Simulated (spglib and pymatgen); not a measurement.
Simulated powder pattern, Cu Kα1, λ = 1.54056 Å (kinematic, ideal powder, no thermal factors, no anomalous dispersion; the 14 strongest lines at most, above 1 %, up to 2θ = 90°):

```csv
2θ (°),I/Imax (%)
7.19,27
18.57,53
21.23,34
23.58,24
29.04,54
29.73,100
29.74,99
30.40,48
33.09,18
42.54,34
42.57,19
51.91,19
51.92,20
52.36,19
```

### Question
Which structure gives this pattern?
A) CsPbCl3, R32, hexagonal axes (No. 155), a = b = 8.0063 Å, c = 9.8867 Å, α = β = 90.00°, γ = 120.00°
B) Cs3Li2Cl5, Cm (No. 8), a = 7.2462 Å, b = 24.5773 Å, c = 4.2438 Å, α = γ = 90.00°, β = 125.82°
C) CsLi2Br3, Immm (No. 71), a = 4.6636 Å, b = 5.6443 Å, c = 13.2264 Å, α = β = γ = 90.00°
D) Li3ClO, Pm-3m (No. 221), a = b = c = 3.9083 Å, α = β = γ = 90.00°

### Answer
B, Cs3Li2Cl5, Cm (No. 8), a = 7.2462 Å, b = 24.5773 Å, c = 4.2438 Å, α = γ = 90.00°, β = 125.82°

Other candidates: CsLi2Br3, DFT-relaxed, Materials Project mp-606680; Li3ClO, DFT-relaxed, Materials Project mp-985585; CsPbCl3, DFT-relaxed, Materials Project mp-675022.

The structure is the DFT-relaxed one (GGA, GGA+U or r2SCAN) of Materials Project entry mp-570756. Analysis: spglib and pymatgen, 0.01 Å.
